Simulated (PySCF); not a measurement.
Gas-phase reaction: 2 (CH3)3SiH + 2 (CH3)3Si + C4H10 (isobutane) → 4 Si(CH3)4

Energies from PySCF, thermal terms from the rigid-rotor harmonic-oscillator model, ideal gas at 1 bar. † marks an energy on the PBE0/def2-TZVP geometry and frequencies; other levels use their own. MP2 and CCSD(T) freeze the core. 6-31G* has spherical d functions here. Open shells (unrestricted): (CH3)3Si (multiplicity 2); the rest are closed-shell singlets. B3LYP is the form with VWN-RPA correlation. (CH3)3Si: computed as isolated molecules; such fragments, hydroxides, amides, oligomers or adducts are transient or little studied in the gas. MP2 isn't extrapolated to the basis-set limit; its ΔH°(298 K) is -430.8 kJ in def2-SVP and -477.9 kJ in def2-TZVPP. CCSD(T) isn't extrapolated to the basis-set limit. The harmonic model lacks anharmonicity and excited electronic states, which grow with temperature; levels with a mode under 35 cm⁻¹ are left out. Internal rotation in (CH3)3SiH, (CH3)3Si, C4H10 (isobutane), Si(CH3)4 is treated as a harmonic vibration of one conformer, which makes the entropy rough.

ΔH° and ΔS° at 298 K: B3LYP/6-31G* -405 kJ, -204 J/K; BLYP/def2-TZVP† -413 kJ, -204 J/K; CCSD(T)/def2-SVP† -416 kJ, -204 J/K; HF/def2-TZVP† -362 kJ, -204 J/K; M06-2X/def2-TZVP† -459 kJ, -204 J/K; MP2/def2-SVP† -431 kJ, -204 J/K.

Question: With the heat capacities included, give log10 K (1 bar) at 600, 1400, 1600, 1800, 2500 K from B3LYP/6-31G*, BLYP/def2-TZVP†, CCSD(T)/def2-SVP†, HF/def2-TZVP†, M06-2X/def2-TZVP†, MP2/def2-SVP†.

Answer: 
```
T (K)  B3LYP/6-31G*  BLYP/def2-TZVP†  CCSD(T)/def2-SVP†  HF/def2-TZVP†  M06-2X/def2-TZVP†  MP2/def2-SVP†
-----  ------------  ---------------  -----------------  -------------  -----------------  -------------
600            24.9             25.6               25.9           21.2               29.6           27.2
1400            5.4              5.8                5.9            3.9                7.5            6.5
1600            3.7              4.0                4.1            2.3                5.5            4.6
1800            2.3              2.6                2.7            1.1                3.9            3.1
2500           -0.7             -0.5               -0.4           -1.5                0.5           -0.1
```
